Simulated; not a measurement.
Input (PBE0/def2-QZVPP):
A basis named .json is the Basis Set Exchange file of that set.

Input for the program:
```yaml
crystal:
  periodic: [false, false, false]
  atoms:
    - {symbol: Si, position_ang: [0.02784394, 0.02501039, 0.85662652]}
    - {symbol: Cl, position_ang: [1.72423796, -0.87432161, -0.26611920]}
    - {symbol: Cl, position_ang: [-1.62332482, -1.07243222, -0.15152530]}
    - {symbol: Cl, position_ang: [-0.12384345, 1.92615704, -0.28781264]}
basis:
  gaussian:
    orbitals: def2-QZVPP.json
hamiltonian:
  xc: {name: PBE0}
total_charge: -1
```

End of the output:

```
integrals: 0.30 GiB planned
1471 factors; their error is unknown
0.35 GiB of the device are held for the grids
1.68 GiB of device memory are held for the factors and their scratch space
mean field: 1.68 GiB planned
mean field evaluation 1: about -45438.1080 eV, gradient 1.2e1 eV
mean field evaluation 2: about -45438.0181 eV, gradient 1.3e1 eV
mean field evaluation 4: about -45438.3830 eV, gradient 5.4e-1 eV
mean field evaluation 8: about -45438.4332 eV, gradient 2.7e-1 eV
mean field -45438.43321606 eV, -1669.8316214140 hartree, gradient 6.6e-5 eV, S^2 0.000000; 0 other end points of the search recorded, 0 dependent functions left out
reference -45438.43324089 eV, -1669.8316223263 hartree; 33, 33 occupied and 247, 247 virtual orbitals, 1471 factors
Total energy: -45438.43324089 eV, -1669.8316223263 hartree
```

It need not be the lowest isomer of its formula. Whether it binds its extra electron was not tested at this geometry.
